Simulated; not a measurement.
**Collinear and non-collinear states of CrPdO2**

Aim: rank collinear and non-collinear patterns of moments in one cell of CrPdO2.

Method: PBEsol with U = 3.5 eV on Cr d (ortho-atomic projectors), PAW set soft_1 (files made for PBE).

**1. Starting point**

It takes space group R-3m (No. 166, trigonal). Conventional cell: a = 2.944 Å, b = 2.944 Å, c = 18.058 Å, α = 90.00°, β = 90.00°, γ = 120.00°. Nearest to Cr lie 6 O at 1.97 Å. Pd has 2 O at 2.01 Å nearest. Nearest to O lie 3 Cr at 1.97 Å and 1 Pd at 2.01 Å. Farther neighbours and most contacts between anions are not listed.

The cell comes from the Materials Project, a database of computed structures, and the real compound, where it exists, may take another one.

The cell of this run holds 12 atoms, 3 of them with a starting moment; values «a cell» refer to the cell of the run in question.

**2. Starting state**

First a free collinear run, to see which state the typed moments lead to.

input.yaml

```yaml
crystal:
  lattice:
    - [4.4161688703, 2.549676286, 0.0]
    - [0.0, 5.099352572, 0.0]
    - [1.4720562901, 0.8498920953, 6.0193976397]
  atoms:
    - { symbol: Cr, position: [0.5, 0.0, 0.5], spin: 3.0 }
    - { symbol: Cr, position: [0.8333333333, 0.3333333333, 0.5], spin: 3.0 }
    - { symbol: Cr, position: [0.1666666667, 0.6666666667, 0.5], spin: 3.0 }
    - { symbol: Pd, position: [0.0, 0.0, 0.0] }
    - { symbol: Pd, position: [0.3333333333, 0.3333333333, 0.0] }
    - { symbol: Pd, position: [0.6666666667, 0.6666666667, 0.0] }
    - { symbol: O, position: [0.11132591, 0.0, 0.66602227] }
    - { symbol: O, position: [0.4446592433, 0.3333333333, 0.66602227] }
    - { symbol: O, position: [0.7779925767, 0.6666666667, 0.66602227] }
    - { symbol: O, position: [0.88867409, 0.0, 0.33397773] }
    - { symbol: O, position: [0.2220074233, 0.3333333333, 0.33397773] }
    - { symbol: O, position: [0.5553407567, 0.6666666667, 0.33397773] }
magnetization:
  spin_polarized: true
kpoints:
  mp_grid: { grid: [6, 6, 4] }
hamiltonian:
  xc: pbesol
  hubbard:
    projectors: ortho-atomic
    sites: [{ species: Cr, l: d, u_eff: 3.5 }]
  pseudopotentials: { kind: paw, paw: { folder: soft_1 }, xc_functional: pbe }
scf:
  occupations: { method: fermi_dirac, width: 0.05 }
  max_iter: 120
  convergence: { dr2_threshold: 1.0e-08 }
output:
  write_density: true
  write_potential: true
  elf: true
  volumetric_format: npy
```

Started as:

```
> dft run input.yaml --threads 2 --pin off --max-ram 5632MiB --backend cpu --events-out ev --progress --plain --runs-dir out
```

Numbers of over 12 decimals in the logs are rounded to 6 here.

Output:

```text
Engine: dft, aarch64-unknown-linux-gnu
Pseudopotentials: kind: paw
Pseudopotential: Cr, paw, valence charge 14, recommended cutoff 420 eV (normal), soft_1/Cr.paw
Pseudopotential: Pd, paw, valence charge 18, recommended cutoff 420 eV (normal), soft_1/Pd.paw
Pseudopotential: O, paw, valence charge 6, recommended cutoff 420 eV (normal), soft_1/O.paw
Functional definition: PBEsol
  exchange = pbesol_x
  correlation = pbesol_c
Crystal: 12 atoms, lattice volume = 135.554 Å³
Basis set: ecut = 420 eV, 2691 PW (Γ)
Bands: 85, of which v1, the nominal top of the filled ones, is band 66 counted from 1 (65 counted from 0)
Symmetry: 12 space group operations
Space group: R-3m (ITA 166), of the structure as read, at distance tolerance 5.1e-5 Å
Magnetic group: BNS 166.97 (UNI 1327), of the structure as read, at distance tolerance 5.1e-5 Å
k-points: 47 of 144
Non-local potential: Cr, projectors of the file, l = 0: 3, l = 1: 2, l = 2: 3, l = 3: 1
Non-local potential: Pd, projectors of the file, l = 0: 2, l = 1: 2, l = 2: 2, l = 3: 1
Non-local potential: O, projectors of the file, l = 0: 2, l = 1: 2, l = 2: 1
PAW form: soft (Blöchl's): semilocal exchange-correlation on the pseudo side does not see the compensation charge
PAW frozen core: Cr, regenerated for the run's functional, and the local potential with it (the file was generated under x = pbe(κ = 0.804, μ = 0.219515), c = pbe(β = 0.066725))
PAW frozen core: Pd, regenerated for the run's functional, and the local potential with it (the file was generated under x = pbe(κ = 0.804, μ = 0.219515), c = pbe(β = 0.066725))
PAW frozen core: O, regenerated for the run's functional, and the local potential with it (the file was generated under x = pbe(κ = 0.804, μ = 0.219515), c = pbe(β = 0.066725))
PAW one-centre angular grid: Cr, 590 points (default); XC on 64 Gauss nodes
PAW one-centre angular grid: Pd, 590 points (default); XC on 64 Gauss nodes
PAW one-centre angular grid: O, 110 points (default); XC on 64 Gauss nodes
Initial density: superposition of atomic densities (chi_scale 0.1, normalization cell, long waves kept (reshape's long-wave potential 0.22 eV rms))
Starting moments: Σ|m| = 9 μB on 3 of 12 sites
Initial wavefunctions: pseudopotential atomic-orbital guess
Functional: x = pbesol(κ = 0.804, μ = 0.123457), c = pbesol(β = 0.046)
SCF iter   1: F=—  HF=-34127.354130 eV  |F-HF|=—  |Δ(HF+E_count)|=         —  Δρ=8.19e-2 (↑8.19e-2 ↓6.38e-2)  dr2=4.09e1  dr2_m=9.60e-1  M=9.760 μB ∫|m|=11.297 μB  β_m=1.00  ethr=3.10e-3  ⟨swp⟩=5.6  Hψ=25685  notcnv=0  defer=53
preconditioner: auto → Kerker (q_TF=auto, 2.716 Å⁻¹)  [metal: Δε(μ)=0.031 eV  Ē_g=9.981 eV  σ=0.050 eV  W_gap=0.15  n_scr=42 (ndim 8)  ℏωp=29.2 eV  f_vac=0.000  D(μ)=3.96/eV (n_scr^D=26)]
spin=Collinear: Kerker preconditioning applied to the charge; magnetization (m = ρ↑ − ρ↓) channel mixes plain (no charge-response kernel on spin).
SCF iter   2: F=—  HF=-34125.796184 eV  |F-HF|=—  |Δ(HF+E_count)|=    1.56e0  Δρ=4.51e-2 (↑4.51e-2 ↓3.06e-2)  dr2=3.54e0  dr2_m=5.21e-1  M=8.933 μB ∫|m|=10.329 μB  β_m=0.30  ethr=3.10e-3  ⟨swp⟩=2.2  Hψ=15900  notcnv=0  defer=634
preconditioner: auto → Resta (q_TF=auto, 2.716 Å⁻¹)  ε∞=8.8  [insulator: Δε(μ)=0.169 eV  Ē_g=10.452 eV  σ=0.050 eV  W_gap=0.64  n_scr=42 (ndim 8)  ℏωp=29.2 eV  f_vac=0.000  D(μ)=1.24/eV (n_scr^D=2)  ε∞_Penn≈8.8]
spin=Collinear: Resta preconditioning applied to the charge; magnetization (m = ρ↑ − ρ↓) channel mixes plain (no charge-response kernel on spin).
SCF iter   3: F=—  HF=-34126.420043 eV  |F-HF|=—  |Δ(HF+E_count)|=   6.24e-1  Δρ=2.91e-2 (↑2.91e-2 ↓1.97e-2)  dr2=1.18e0  dr2_m=2.51e-1  M=8.930 μB ∫|m|=10.238 μB  β_m=0.30  ethr=2.68e-3  ⟨swp⟩=2.0  Hψ=10304  notcnv=0  defer=687
SCF iter   4: F=—  HF=-34126.805445 eV  |F-HF|=—  |Δ(HF+E_count)|=   3.85e-1  Δρ=1.29e-2 (↑1.29e-2 ↓1.02e-2)  dr2=1.22e-1  dr2_m=1.06e-1  M=8.917 μB ∫|m|=10.176 μB  β_m=0.30  ethr=8.92e-4  ⟨swp⟩=2.1  Hψ=11730  notcnv=0  defer=689
SCF iter   5: F=—  HF=-34127.083499 eV  |F-HF|=—  |Δ(HF+E_count)|=   2.78e-1  Δρ=1.05e-2 (↑1.05e-2 ↓6.91e-3)  dr2=4.94e-2  dr2_m=8.42e-2  M=8.915 μB ∫|m|=10.033 μB  β_m=0.30  ethr=9.27e-5  ⟨swp⟩=2.1  Hψ=16186  notcnv=0  defer=682
Mixer restart at iter 5: flushing history
spin-set hold released at iteration 5 (site moments contracting): the magnetisation degrees of freedom join the quasi-Newton model from the next iteration; the mixer history was flushed
SCF iter   6: F=—  HF=-34127.255272 eV  |F-HF|=—  |Δ(HF+E_count)|=   1.72e-1  Δρ=7.83e-3 (↑7.83e-3 ↓5.32e-3)  dr2=2.00e-2  dr2_m=5.04e-2  M=8.925 μB ∫|m|=9.958 μB  β_m=0.65  ethr=3.74e-5  ⟨swp⟩=2.2  Hψ=10716  notcnv=0  defer=682
SCF iter   7: F=—  HF=-34127.480485 eV  |F-HF|=—  |Δ(HF+E_count)|=   2.25e-1  Δρ=3.55e-3 (↑3.55e-3 ↓9.84e-4)  dr2=1.12e-2  dr2_m=6.22e-3  M=8.946 μB ∫|m|=9.675 μB  β_m=0.73  ethr=1.52e-5  ⟨swp⟩=2.7  Hψ=14610  notcnv=0  defer=682
SCF iter   8: F=—  HF=-34127.482739 eV  |F-HF|=—  |Δ(HF+E_count)|=   2.25e-3  Δρ=1.62e-3 (↑6.39e-4 ↓1.62e-3)  dr2=2.14e-3  dr2_m=1.14e-3  M=8.950 μB ∫|m|=9.622 μB  β_m=0.85  ethr=8.45e-6  ⟨swp⟩=2.3  Hψ=13957  notcnv=0  defer=682
SCF iter   9: F=—  HF=-34127.483519 eV  |F-HF|=—  |Δ(HF+E_count)|=   7.80e-4  Δρ=5.10e-4 (↑2.06e-4 ↓5.10e-4)  dr2=1.54e-4  dr2_m=1.31e-4  M=8.950 μB ∫|m|=9.582 μB  β_m=0.92  ethr=1.62e-6  ⟨swp⟩=2.1  Hψ=11240  notcnv=0  defer=684
SCF iter  10: F=—  HF=-34127.483608 eV  |F-HF|=—  |Δ(HF+E_count)|=   8.89e-5  Δρ=1.08e-4 (↑1.08e-4 ↓2.97e-5)  dr2=1.13e-5  dr2_m=4.40e-6  M=8.950 μB ∫|m|=9.566 μB  β_m=0.87  ethr=1.17e-7  ⟨swp⟩=2.0  Hψ=10853  notcnv=0  defer=684
SCF iter  11: F=—  HF=-34127.483608 eV  |F-HF|=—  |Δ(HF+E_count)|=   1.88e-7  Δρ=3.10e-5 (↑2.86e-5 ↓3.10e-5)  dr2=2.90e-6  dr2_m=4.17e-7  M=8.950 μB ∫|m|=9.563 μB  β_m=0.88  ethr=8.55e-9  ⟨swp⟩=2.0  Hψ=13107  notcnv=0  defer=684
SCF iter  12: F=—  HF=-34127.483608 eV  |F-HF|=—  |Δ(HF+E_count)|=   1.28e-7  Δρ=1.17e-5 (↑1.17e-5 ↓9.51e-6)  dr2=3.68e-7  dr2_m=4.00e-8  M=8.950 μB ∫|m|=9.562 μB  β_m=0.78  ethr=2.19e-9  ⟨swp⟩=2.1  Hψ=12853  notcnv=0  defer=684
SCF iter  13: F=-34127.483608 eV  HF=-34127.483608 eV  |F-HF|=2.70e-9  |Δ(HF+E_count)|=   7.88e-8  Δρ=2.00e-6 (↑2.00e-6 ↓1.43e-6)  dr2=7.55e-9  dr2_m=2.74e-9  M=8.950 μB ∫|m|=9.562 μB  ethr=7.58e-12  ⟨swp⟩=8.4  Hψ=32211  notcnv=0
SCF 1 converged in 13 iterations: F = -34127.483608 eV  dr2 = 7.55e-9
  greatest PAW one-centre occupation: 1.000 electrons in one spin orbital (limit 2), on the Cr atom at site 2 (counted from 0), in its partial waves of l = 0
SCF converged after 13 iterations
Magnetization: 8.9501 μB (70.4751 up, 61.5249 down)
Absolute magnetization: 9.5755 μB (∫|ρ↑−ρ↓|, with the PAW one-centre terms)
Spin contamination: 0.1748 ħ² per cell (⟨S²⟩ above its minimum at these occupations)
Per-site moments (μB) at R_I (Å): [(2.447101, 0.813365), (2.447101, 0.813365), (2.447101, 0.813365), (0.013172, 0.829267), (0.013172, 0.829267), (0.013172, 0.829267), (-0.036713, 0.813365), (-0.036713, 0.813365), (-0.036713, 0.813365), (-0.036713, 0.813365), (-0.036713, 0.813365), (-0.036713, 0.813365)]
Free energy (F): -34127.483608 eV
Harris-Foulkes:  -34127.483608 eV  (|F-HF|=2.70e-9)
Internal energy: -34127.471317 eV  (E = F + TS)
E sigma→0 (E₀):  -34127.477462 eV
Entropy (-TS):   -0.012291 eV (-1.024 meV/atom)
Fermi energy:    13.335020 eV
--- Per-component energies (eV) ---
  E_band       = -1325.881916
  E_kinetic    = 3244.762435
  E_local      = -12603.155162  (includes V_loc(G=0)·N_el)
  E_nonlocal   = 1580.865768
  E_hartree    = 5155.265949
  E_xc         = -1173.672741
  E_vxc        = -1498.194685  (∫ρ·V_xc dr)
  E_hubbard    = 5.916135  (on-site DFT+U / exact-exchange correction)
  E_vhub       = -11.371835  (the Hubbard potential's part of the band-sum identity)
  E_paw        = -15753.574950  (= ΣΔE_a)
  E_vpaw       = -2349.330147  (= ΣTr[D̂ρ^β])
  E_aug_tail   = 0.008267  (compensation charges beyond the density's cutoff)
  E_ewald      = -14585.486319
  E_core_change = 1.599302  (= ΣΔE_core)
  E_smearing   = -0.012291  (= −TS)
  E_closure    = -0.000000  (closes the sum)
  Σ components = -34127.483608   (vs F -34127.483608, Δ=0.00e0)
--- Band table (eV; the first three rows and the last of 94) ---
  k-point 0 ↑: bands = [... 62 lower, 11.6013, 11.7291, 11.8978, 11.8978, 12.0877, 12.0877, 12.2427, 12.2427, ... 15 higher]
  k-point 1 ↑: bands = [... 62 lower, 11.5252, 11.9667, 11.9667, 12.0731, 12.2175, 12.2175, 12.4764, 12.4764, ... 15 higher]
  k-point 2 ↑: bands = [... 62 lower, 11.4335, 12.0369, 12.0369, 12.1789, 12.1789, 12.2057, 12.7906, 12.7906, ... 15 higher]
  k-point 46 ↓: bands = [... 62 lower, 13.4436, 15.9018, 16.3259, 16.3380, 16.6846, 16.7063, 16.7573, 17.1393, ... 15 higher]
Occupation matrices written to <dir>
```

Wall time 52 s (2 threads of Arm Neoverse V2, shared host); peak memory 1.1 GiB.

Reading the cycles: dr2 is the Hartree energy of the density residual (eV), the measure of convergence; HF is the Harris–Foulkes estimate of the energy, which meets the free energy F at convergence.

Spin moment in the atom's sphere by atom:

| atom | spin moment in the atom's sphere (μB) |
| --- | --- |
| Cr1 | 2.45 |
| Cr2 | 2.45 |
| Cr3 | 2.45 |
| Pd4 | 0.01 |
| Pd5 | 0.01 |
| Pd6 | 0.01 |
| O7 | -0.04 |
| O8 | -0.04 |
| O9 | -0.04 |
| O10 | -0.04 |
| O11 | -0.04 |
| O12 | -0.04 |

Tables count atoms from 1; parts of the log count from 0.

The run ends ferromagnetic, with a net moment of 8.95 μB a cell. Only this order was typed.

Spin density in the ac plane at fractional y = 0.000, with atoms of Cr and Pd and O within 0.2 Å of it.

Values in e/Å³, 17 rows by 14 columns, each cell a mean:
```
 0.0  0.0  0.0  0.0  0.0  0.0  0.0  0.0  0.0  0.0  0.0  0.0  0.0  0.0
 0.0  0.0  0.0  0.0  0.0  0.0  0.0  0.0  0.0  0.0  0.0  0.0  0.0  0.0
 0.0  0.0  0.0  0.0  0.0  0.0  0.0  0.0  0.0  0.0  0.0  0.0  0.0  0.0
 0.0  0.0  0.0  0.0  0.0  0.0  0.0  0.0  0.0  0.0  0.0  0.0  0.0  0.0
 0.0  0.0  0.0  0.0  0.0  0.0  0.1  0.0  0.0  0.0  0.0  0.0  0.0  0.0
-0.1 -0.1 -0.1  0.0  0.0  0.1  0.3  0.2  0.1  0.0  0.0  0.0  0.0  0.0
 0.0 -0.1 -0.1  0.0  0.0  0.2  1.0  0.9  0.3  0.1  0.0  0.0  0.0  0.0
 0.0  0.0  0.0  0.0  0.1  0.4  2.3  2.8  1.3  0.3  0.1  0.0  0.0  0.0
 0.0  0.0  0.0  0.0  0.1  0.8  2.7  3.9  1.7  0.3  0.1  0.0  0.0  0.0
 0.0  0.0  0.0  0.0  0.1  0.3  1.1  1.9  0.9  0.1  0.0  0.0  0.0  0.0
 0.0  0.0  0.0  0.0  0.0  0.1  0.2  0.5  0.4  0.1  0.0  0.0 -0.1 -0.1
 0.0  0.0  0.0  0.0  0.0  0.0  0.0  0.1  0.1  0.0  0.0  0.0  0.0  0.0
 0.0  0.0  0.0  0.0  0.0  0.0  0.0  0.0  0.0  0.0  0.0  0.0  0.0  0.0
 0.0  0.0  0.0  0.0  0.0  0.0  0.0  0.0  0.0  0.0  0.0  0.0  0.0  0.0
 0.0  0.0  0.0  0.0  0.0  0.0  0.0  0.0  0.0  0.0  0.0  0.0  0.0  0.0
 0.0  0.0  0.0  0.0  0.0  0.0  0.0  0.0  0.0  0.0  0.0  0.0  0.0  0.0
 0.0  0.0  0.0  0.0  0.0  0.0  0.0  0.0  0.0  0.0  0.0  0.0  0.0  0.0
```
Columns run along a (5.1 Å), rows up along c (6.3 Å). Atoms in or near the plane, at fractional coordinates: Cr at (0.50, 0.50), Pd at (0.00, 0.00), O at (0.11, 0.67), O at (0.89, 0.33).

Valence density in the ac plane at fractional y = 0.000, with atoms of Cr and Pd and O within 0.2 Å of it. It is the smooth field of the valence electrons, not physical close to the nuclei.

Ten steps, logarithmic in the rise over the least value, from '_' (0 e/Å³) to '@' (19 e/Å³), each cell a mean:
```
@@%%++::..__......__..::++%%
****==..______________..--++
----::..________________..::
====--..__________________::
++##**--..________________--
**####++::::::::..________::
==****++--==****--..______..
::--------**%%@@**--..____..
........::++@@@@%%==::::::::
::..____..--**%%**==--++++==
==..______..::==--::==**##**
==..__________......--**####
--..________________..--++++
::..__________________::----
==--..______________..::==++
%%**--..____________..--**%%
@@%%++..____......__..--##@@
```
Columns run along a (5.1 Å), rows up along c (6.3 Å). Atoms in or near the plane, at fractional coordinates: Cr at (0.50, 0.50), Pd at (0.00, 0.00), O at (0.11, 0.67), O at (0.89, 0.33).

ELF in the ac plane at fractional y = 0.000, with atoms of Cr and Pd and O within 0.2 Å of it. It is the smooth field of the valence electrons, not physical close to the nuclei.

Values, 17 rows by 14 columns, each cell a mean:
```
0.26 0.39 0.43 0.25 0.19 0.18 0.18 0.19 0.18 0.18 0.19 0.25 0.43 0.38
0.26 0.34 0.38 0.23 0.15 0.14 0.14 0.14 0.14 0.13 0.14 0.18 0.31 0.40
0.23 0.24 0.20 0.14 0.09 0.07 0.07 0.07 0.07 0.07 0.07 0.09 0.13 0.19
0.67 0.70 0.59 0.34 0.12 0.05 0.05 0.04 0.04 0.03 0.03 0.04 0.15 0.43
0.77 0.63 0.73 0.70 0.32 0.09 0.08 0.07 0.05 0.03 0.02 0.03 0.22 0.65
0.77 0.42 0.56 0.80 0.45 0.15 0.26 0.17 0.09 0.06 0.03 0.03 0.19 0.64
0.75 0.70 0.70 0.78 0.36 0.24 0.57 0.51 0.27 0.11 0.06 0.04 0.09 0.39
0.37 0.61 0.67 0.56 0.21 0.37 0.76 0.80 0.61 0.26 0.10 0.11 0.10 0.12
0.12 0.17 0.24 0.19 0.16 0.49 0.80 0.89 0.67 0.28 0.23 0.45 0.46 0.28
0.44 0.13 0.06 0.06 0.10 0.29 0.56 0.72 0.51 0.19 0.51 0.76 0.74 0.73
0.74 0.34 0.06 0.03 0.06 0.10 0.20 0.40 0.32 0.20 0.68 0.75 0.48 0.69
0.78 0.47 0.09 0.02 0.03 0.05 0.07 0.11 0.12 0.18 0.63 0.77 0.50 0.60
0.71 0.39 0.09 0.02 0.02 0.03 0.04 0.05 0.06 0.10 0.35 0.65 0.75 0.77
0.34 0.19 0.09 0.05 0.04 0.05 0.05 0.05 0.05 0.06 0.12 0.25 0.39 0.45
0.25 0.26 0.17 0.12 0.10 0.10 0.11 0.10 0.10 0.11 0.14 0.22 0.27 0.20
0.35 0.47 0.31 0.18 0.17 0.16 0.17 0.17 0.16 0.17 0.19 0.35 0.48 0.32
0.23 0.35 0.36 0.22 0.19 0.19 0.19 0.20 0.19 0.19 0.20 0.29 0.39 0.26
```
Columns run along a (5.1 Å), rows up along c (6.3 Å). Atoms in or near the plane, at fractional coordinates: Cr at (0.50, 0.50), Pd at (0.00, 0.00), O at (0.11, 0.67), O at (0.89, 0.33).

**3. The same state on a denser mesh**

Levels at the Fermi energy are partly filled, so moments and energy differences can hang on the k-mesh, and the state is solved again on a denser one.

input.yaml, the sections that differ from step 2:

```yaml
crystal:
  lattice:
    - [4.4161688703, 2.549676286, 0.0]
    - [0.0, 5.099352572, 0.0]
    - [1.4720562901, 0.8498920953, 6.0193976397]
  atoms:
    - { symbol: Cr, position: [0.5, 0.0, 0.5], spin: 2.45 }
    - { symbol: Cr, position: [0.8333333333, 0.3333333333, 0.5], spin: 2.45 }
    - { symbol: Cr, position: [0.1666666667, 0.6666666667, 0.5], spin: 2.45 }
    - { symbol: Pd, position: [0.0, 0.0, 0.0] }
    - { symbol: Pd, position: [0.3333333333, 0.3333333333, 0.0] }
    - { symbol: Pd, position: [0.6666666667, 0.6666666667, 0.0] }
    - { symbol: O, position: [0.11132591, 0.0, 0.66602227] }
    - { symbol: O, position: [0.4446592433, 0.3333333333, 0.66602227] }
    - { symbol: O, position: [0.7779925767, 0.6666666667, 0.66602227] }
    - { symbol: O, position: [0.88867409, 0.0, 0.33397773] }
    - { symbol: O, position: [0.2220074233, 0.3333333333, 0.33397773] }
    - { symbol: O, position: [0.5553407567, 0.6666666667, 0.33397773] }
kpoints:
  mp_grid: { grid: [9, 9, 7] }
basis:
  ecutwfc: 420.0
checkpoint:
  read: start
  write: ck
  compress: false
  write_wavefunctions: false
  write_every: 100000
# magnetization, hamiltonian, scf: as in step 2
# output: removed
```

Started as:

```
> dft run input.yaml --threads 4 --pin off --max-ram 11264MiB --backend cpu --events-out ev --progress --plain --runs-dir out
```

Output:

```text
[...]
Free energy (F): -34127.476462 eV
[...]
Internal energy: -34127.460373 eV  (E = F + TS)
E sigma→0 (E₀):  -34127.468417 eV
Entropy (-TS):   -0.016089 eV (-1.341 meV/atom)
Fermi energy:    13.391302 eV
[...]
Occupation matrices written to <dir>
[key lines of the parts left out:]
SCF converged after 8 iterations
Magnetization: 8.8229 μB (70.4115 up, 61.5885 down)
```

Wall time 55 s (4 threads); peak memory 2.8 GiB.

Spin moment in the atom's sphere by atom:

| atom | spin moment in the atom's sphere (μB) |
| --- | --- |
| Cr1 | 2.45 |
| Cr2 | 2.45 |
| Cr3 | 2.45 |
| Pd4 | -0.01 |
| Pd5 | -0.01 |
| Pd6 | -0.01 |
| O7 | -0.04 |
| O8 | -0.04 |
| O9 | -0.04 |
| O10 | -0.04 |
| O11 | -0.04 |
| O12 | -0.04 |

The run ends ferromagnetic, with a net moment of 8.82 μB a cell, against 8.95 μB on the first mesh.

Signs and angles in the names of the patterns follow the order of the magnetic atoms in the input, which need not be their order in space.

In the spinor runs that follow the search for lower states is off.

(Continued in part 2 of 2.)

[Logs and program files are shortened in this print: banners, set-up blocks, solver, clock and traceback lines can be left out without a mark of their own.]

[Logs are printed without paths, hosts, clocks, repeated set-up lines and the standing remarks that a program may print on its own settings, such as how far it seeks lower states.]

[Hosts, paths, dates, database ids (printed as entryN), source tags and the programs' standing remarks are cut or masked in the printed files.]
